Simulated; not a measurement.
Consider the formation energy of the neutral V_O in TiO2 (rutile, P4₂/mnm). Reaction: 4 TiO2 (rutile) → cell A + 1/2 O2 (gas).

Cell A: a supercell of 12 sites of TiO2 (rutile, P4₂/mnm) with one empty O site amid 3 Ti; partly filled levels (a metallic host or states in the gap) with PBE; spin state with PBE: parallel moments, net moment 2.0 μB a cell, k-point mesh 7×7×5.
```yaml
crystal:
  lattice:
    - [4.64353, 0.00000, 0.00000]
    - [0.00000, 4.64353, 0.00000]
    - [0.00000, 0.00000, 5.92738]
  atoms:
    - { symbol: Ti, position: [0.95122, 0.95122, 0.00000] }
    - { symbol: Ti, position: [0.51545, 0.51545, 0.27622] }
    - { symbol: O, position: [0.67393, 0.67393, 0.00000] }
    - { symbol: O, position: [0.80257, 0.20119, 0.23812] }
    - { symbol: O, position: [0.20119, 0.80257, 0.23812] }
    - { symbol: Ti, position: [0.01566, 0.01566, 0.50000] }
    - { symbol: Ti, position: [0.51545, 0.51545, 0.72378] }
    - { symbol: O, position: [0.30170, 0.30170, 0.50000] }
    - { symbol: O, position: [0.71425, 0.71425, 0.50000] }
    - { symbol: O, position: [0.80257, 0.20119, 0.76188] }
    - { symbol: O, position: [0.20119, 0.80257, 0.76188] }
```

Reference: TiO2 (rutile, P4₂/mnm), 12 atoms in the cell, the relaxed perfect crystal repeated, atoms not moved again; spin state with PBE: run without spin, k-point mesh 7×7×5 on the run's own vectors.

Reference: an isolated O2 molecule (triplet) in a box of 11 × 11 × 13 Å.

Computed with an electronic-structure code (plane waves, PAW), its PAW set soft_1, cutoff 420 eV. The structures are at rest with PBE, within the held lattices; other levels are single points on them. HSE06 runs on coarser k-point meshes, mended by the PBE difference between the two meshes. Neutral cells; Fermi-Dirac smearing of at most 0.05 eV in the solids, energies taken to zero width. The lattices are those relaxed with PBE, so at other levels the solids can be strained, which adds to the spread. A dispersion term (D3(BJ), or D4 for r2SCAN) was computed beside these levels and is taken off wherever the name lacks it. Space groups of crystals are read within 0.01 Å. No zero-point or thermal terms. Cells are local rest points, mostly with their start's symmetry. No search over spin orders was made beyond those shown. Values are for these cell sizes. The state moves with the level: A is free of partly filled levels with HSE06 but metallic or partly filled with PBE. The cell is small for its defects, so this is an ordered compound on the host's lattice rather than an isolated defect. The value holds for the reservoirs listed; other chemical potentials shift it. Cell A has symmetry Amm2 within 0.02 Å and got no random move, so less symmetric positions, which may lie lower, weren't tried.

### Question
Give the value at the level HSE06.

### Answer
5.28 eV, for 4 TiO2 (rutile) → cell A + 1/2 O2 (gas).

### Question
What do the other levels give, and how wide is the spread?

### Answer
```json
[
 {"Functional": "PBE", "value (eV)": "5.07", "less HSE06": "-0.21"}
]
```

The levels shown span 0.21 eV, from PBE (5.07) to HSE06 (5.28).

The program is a code for electronic structure.
